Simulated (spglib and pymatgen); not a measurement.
## SiHg4Se6 in Cc

```cif
data_Hg16Se24Si4
_chemical_formula_sum 'Si4 Hg16 Se24'
_space_group_name_H-M_alt 'Cc'
_space_group_IT_number 9
_space_group_name_Hall 'C -2yc'
_cell_length_a 13.22496
_cell_length_b 7.62340
_cell_length_c 13.18425
_cell_angle_alpha 90.000
_cell_angle_beta 110.060
_cell_angle_gamma 90.000
loop_
_space_group_symop_operation_xyz
  'x, y, z'
  'x, -y, z+1/2'
  'x+1/2, y+1/2, z'
  'x+1/2, -y+1/2, z+1/2'
loop_
_atom_site_label
_atom_site_type_symbol
_atom_site_symmetry_multiplicity
_atom_site_Wyckoff_symbol
_atom_site_fract_x
_atom_site_fract_y
_atom_site_fract_z
_atom_site_occupancy
Si1 Si 4 a 0.40890 0.73120 0.10300 1
Hg1 Hg 4 a 0.47450 0.19940 0.19100 1
Hg2 Hg 4 a 0.34660 0.55100 0.34520 1
Hg3 Hg 4 a 0.16000 0.38740 0.04150 1
Hg4 Hg 4 a 0.17610 0.09450 0.35760 1
Se1 Se 4 a 0.28680 0.25600 0.23200 1
Se2 Se 4 a 0.48170 0.48960 0.05330 1
Se3 Se 4 a 0.22570 0.74460 0.05460 1
Se4 Se 4 a 0.47930 0.22840 0.78660 1
Se5 Se 4 a 0.16600 0.74270 0.35220 1
Se6 Se 4 a 0.45420 0.02500 0.52340 1
```

Task: Decompose the zone-centre vibrations into irreducible representations and say which are IR or Raman active.

Result: Point group m, 22 atoms in the primitive cell, 66 modes. Γ = 33A' + 33A''. Acoustic: 2A' + A''. IR active: 31A' + 32A''. Raman active: 31A' + 32A''. Silent: none. (Labels as in phonopy's character tables, standard setting.)

The structure is the DFT-relaxed one (GGA, GGA+U or r2SCAN) of Materials Project entry mp-18230. Analysis: spglib and pymatgen, 0.01 Å.
